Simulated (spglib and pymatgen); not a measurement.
LaCeRu4 structure problem

An unreduced description of a crystal follows.

```yaml
crystal:
  lattice:
    - [2.57124, -4.43276, 1.62117]
    - [-1.40696, 0.55622, -5.15752]
    - [4.01388, 4.13963, 4.95278]
  atoms:
    - { symbol: Ce, position: [0.74432, 0.51965, 0.40632] }
    - { symbol: La, position: [0.24432, 0.51965, 0.15632] }
    - { symbol: Ru, position: [0.49394, 0.01889, 0.78113] }
    - { symbol: Ru, position: [0.99470, 0.02041, 0.28189] }
    - { symbol: Ru, position: [0.49394, 0.51965, 0.78113] }
    - { symbol: Ru, position: [0.99470, 0.51965, 0.78113] }
```

Question: Determine the space group and list the independent atoms.

Answer: Cubic, point group -43m, Pearson symbol cF24; the primitive cell holds 6 atoms. Sites, in one of the equivalent choices of origin:

Space group F-43m (No. 216); a = b = c = 7.601 Å, α = β = γ = 90.00°

```tsv
atom	site	symmetry	x	y	z
La	4a	-43m	0.0000	0.0000	0.0000
Ce	4d	-43m	0.7500	0.7500	0.7500
Ru	16e	.3m	0.3752	0.3752	0.3752
```

Coordinates from mp-1222913 of the Materials Project (computed, not measured). (spglib and pymatgen; tolerance 0.01 Å.)
